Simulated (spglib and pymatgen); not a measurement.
**Sr$_{2}$Pr$_{2}$TlNi$_{2}$O$_{9}$ in Fmm2**

```cif
data_Ni8O36Pr8Sr8Tl4
_chemical_formula_sum 'Sr8 Pr8 Tl4 Ni8 O36'
_space_group_name_H-M_alt 'Fmm2'
_space_group_IT_number 42
_space_group_name_Hall 'F 2 -2'
_cell_length_a 5.38624
_cell_length_b 30.08288
_cell_length_c 5.43788
_cell_angle_alpha 90.000
_cell_angle_beta 90.000
_cell_angle_gamma 90.000
loop_
_atom_site_label
_atom_site_type_symbol
_atom_site_symmetry_multiplicity
_atom_site_Wyckoff_symbol
_atom_site_fract_x
_atom_site_fract_y
_atom_site_fract_z
_atom_site_occupancy
Sr1 Sr 8 c 0.00000 0.41617 0.00758 1
Pr1 Pr 8 c 0.00000 0.29768 0.00080 1
Tl1 Tl 4 a 0.00000 0.00000 0.04423 1
Ni1 Ni 8 c 0.00000 0.14581 0.00128 1
O1 O 8 c 0.00000 0.21875 0.00048 1
O2 O 16 e 0.25036 0.14834 0.25184 1
O3 O 4 a 0.00000 0.00000 0.47467 1
O4 O 8 c 0.00000 0.42998 0.49973 1
```

### Question
Decompose the zone-centre vibrations into irreducible representations and say which are IR or Raman active.

### Answer
Point group mm2, 16 atoms in the primitive cell, 48 modes. Γ = 15A1 + 8A2 + 10B1 + 15B2. Acoustic: A1 + B1 + B2. IR active: 14A1 + 9B1 + 14B2. Raman active: 14A1 + 8A2 + 9B1 + 14B2. Silent: none. (Labels as in phonopy's character tables, standard setting.)

Structure: Materials Project mp-1218716, relaxed with DFT. By spglib and pymatgen, symprec 0.01 Å.
